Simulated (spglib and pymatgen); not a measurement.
```cif
data_Dy4Fe16Sm4
_chemical_formula_sum 'Sm4 Dy4 Fe16'
_space_group_name_H-M_alt 'F-43m'
_space_group_IT_number 216
_space_group_name_Hall 'F -4 2 3'
_cell_length_a 7.36159
_cell_length_b 7.36159
_cell_length_c 7.36159
_cell_angle_alpha 90.000
_cell_angle_beta 90.000
_cell_angle_gamma 90.000
loop_
_atom_site_label
_atom_site_type_symbol
_atom_site_symmetry_multiplicity
_atom_site_Wyckoff_symbol
_atom_site_fract_x
_atom_site_fract_y
_atom_site_fract_z
_atom_site_occupancy
Sm1 Sm 4 b 0.50000 0.50000 0.50000 1
Dy1 Dy 4 c 0.25000 0.25000 0.25000 1
Fe1 Fe 16 e 0.87514 0.87514 0.87514 1
```

Question: What layers does a cut along (111) meet, and what is the surface unit cell?

Answer: Surface mesh 5.205 Å × 5.205 Å, angle 120.0°, area 23.47 Å². The stacking repeats (up to a lateral shift) every 4.250 Å. Layers (atoms within 0.1 Å grouped), per mesh:

```tsv
layer	height (Å)	atoms	gap to next (Å)
1	0.00	Sm	0.53
2	0.53	Fe	0.53
3	1.06	Dy	1.59
4	2.66	Fe3	1.59
```

The structure is the DFT-relaxed one (GGA, GGA+U or r2SCAN) of Materials Project entry mp-1219091. Analysis: spglib and pymatgen, 0.01 Å.
